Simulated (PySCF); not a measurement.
Delta-SCF ions had no search for a lower state. Excitations are Tamm–Dancoff values on a coarser integration grid. The basis has no diffuse functions, so Rydberg states are missing or too high.

## C$_{2}$H$_{2}$O$_{2}$, SMILES `O=C=CO` (C–C–O–H torsion 105°) (charge 0, multiplicity 1)

All values below come from r2SCAN-D4/def2-TZVP run with PySCF 2.14.0.

| Property | Value |
|---|---|
| HOMO | -5.68 eV |
| dipole moment | 2.05 D |
| LUMO | -2.44 eV |
| HOMO–LUMO gap | 3.24 eV |
| S1 excitation (TDA) | 3.29 eV |
| S1 oscillator strength | 0.001 |
| T1 excitation (TDA) | 2.69 eV |
| S1–T1 gap (TDA) | 0.59 eV |
| vertical ionisation energy (Delta-SCF) | 9.13 eV |
| total energy | -227.7770 Ha |
| cost | around 5 core-minutes (rough) |

```xyz
6

O      2.1291    -0.1364     0.7656
C      1.0779     0.0145     0.2896
C     -0.1074     0.1915    -0.2638
O     -1.1465    -0.6853     0.0358
H     -0.2225     0.9410    -1.0390
H     -1.7503    -0.2364     0.6412
```
